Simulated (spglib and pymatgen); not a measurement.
Space group Pnma (No. 62); a = 11.2984 Å, b = 7.1018 Å, c = 9.3013 Å, α = β = γ = 90.00°

```tsv
atom	site	symmetry	x	y	z
Rb	4c	.m.	0.1801	0.2500	0.3347
Fe	4c	.m.	0.0675	0.2500	0.8124
Cl	4c	.m.	0.2194	0.2500	0.9584
Cl	4c	.m.	0.1028	0.7500	0.0759
Cl	8d	1	0.0806	0.0003	0.6729
```

All Rb atoms are moved by 0.15 Å along [001], the rest is kept.

Which space group has the crystal after this change?

Orthorhombic, point group mm2 (order 4, from 8), Pearson symbol oP24. Sites in one of the equivalent settings:

Space group Pmn2₁ (No. 31); a = 7.1018 Å, b = 11.2984 Å, c = 9.3013 Å, α = 90.00°, β = 90.00°, γ = 90.00°

| atom | site | symmetry | x | y | z |
|---|---|---|---|---|---|
| Rb | 2a | m.. | 0.0000 | 0.0699 | 0.1815 |
| Rb | 2a | m.. | 0.0000 | 0.5699 | 0.3508 |
| Fe | 2a | m.. | 0.0000 | 0.1825 | 0.6876 |
| Fe | 2a | m.. | 0.5000 | 0.3175 | 0.3124 |
| Cl | 2a | m.. | 0.0000 | 0.0306 | 0.5416 |
| Cl | 2a | m.. | 0.5000 | 0.4694 | 0.4584 |
| Cl | 2a | m.. | 0.0000 | 0.3528 | 0.5759 |
| Cl | 2a | m.. | 0.5000 | 0.1472 | 0.4241 |
| Cl | 4b | 1 | 0.2497 | 0.1694 | 0.8271 |
| Cl | 4b | 1 | 0.2503 | 0.3306 | 0.1729 |

Structure: Materials Project mp-504968, relaxed with DFT. By spglib and pymatgen, symprec 0.01 Å.
